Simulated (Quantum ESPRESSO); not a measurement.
## Quadrupole interaction in SiO₂ (changed cell)

```yaml
crystal:
  lattice:
    - [-2.47729, 2.47729, 3.65567]
    - [2.47729, -2.47729, 3.65567]
    - [2.47729, 2.47729, -3.65567]
  atoms:
    - { symbol: Si, position: [0.00000, 0.00000, 0.00000] }
    - { symbol: Si, position: [0.75000, 0.25000, 0.50000] }
    - { symbol: O, position: [0.37500, 0.22986, 0.35486] }
    - { symbol: O, position: [0.77014, 0.12500, 0.14514] }
    - { symbol: O, position: [0.87500, 0.02014, 0.64514] }
    - { symbol: O, position: [0.97986, 0.62500, 0.85486] }
```
The cell was made here from a computed Materials Project entry: O3 and its equivalents moved by 0.04 Å along (1.00, 0.00, 0.00), space group kept. The parent is SiO2 in I-42d; whether this form has been observed was not checked. Stability against distortions was not tested.

Computed: field gradients by a PBE PAW density (pw.x of a modified build of Quantum ESPRESSO, JTH datasets) with the all-electron reconstruction of Petrilli and co-workers, 22.5 Ha, k-mesh 6×6×6 through Γ.

```csv
site,site symmetry,Vzz (10²¹ V/m²),η_Q,∣C_Q∣ (MHz)
"Si (atoms 1, 2)",-4,under 0.2,–,–
"O (atoms 3, 4, 5, 6)",2,9.16,0.21,5.67 (¹⁷O)
```

Quadrupole moments taken as inputs (sizes, barn, from the tables of PySCF and pymatgen): ¹⁷O 0.0256.

Principal values are ordered |Vxx| ≤ |Vyy| ≤ |Vzz|, η = (Vxx − Vyy)/Vzz, and C_Q = eQVzz/h is given by its size. Cores are frozen. Against all-electron runs on small test molecules, this scheme's |Vzz| missed by −2 to +6 % on O.
